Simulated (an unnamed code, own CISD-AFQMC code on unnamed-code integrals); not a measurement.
H3AlN, SMILES `[NH2][AlH-]` (lower singlet) (charge -1, multiplicity 1). This singlet lies 1.12 eV below the relaxed triplet at the level frozen-core CCSD(T)/aug-cc-pVTZ // B3LYP-D3(BJ)/def2-TZVPD (unnamed code).

Cartesian coordinates (Å):
SMILES: [AlH-][NH2]
```xyz
5

N     -0.6320    -0.0913    -0.0163
Al     1.0545    -0.7467     0.4106
H     -1.4862    -0.6108     0.1298
H     -0.8463     0.8125    -0.4202
H      1.9100     0.6363    -0.1039
```
Charge -1, spin multiplicity 1.

Frozen-core correlation energies in aug-cc-pVDZ at a geometry from B3LYP-D3(BJ)/def2-TZVPD, on an HF energy of -298.11430 Ha (<S^2> = 0.00, restricted and unstable towards unrestricted orbitals). Wave-function levels are from the unnamed code, the walk from an own CISD-AFQMC code on the unnamed code integrals (time step 0.005/Ha, trial state from CCSD amplitudes, largest double 0.10).

```tsv
level	correlation energy (mHa)
MP2	-269.9
CCSD	-297.4
CCSD(T)	-307.5
```

What correlation energy does phaseless AFQMC give, and where does it lie among these levels?

-308.5 ± 0.3 mHa (one standard error). AFQMC minus each level: MP2 -38.6 mHa, CCSD -11.1 mHa, CCSD(T) -1.0 mHa.
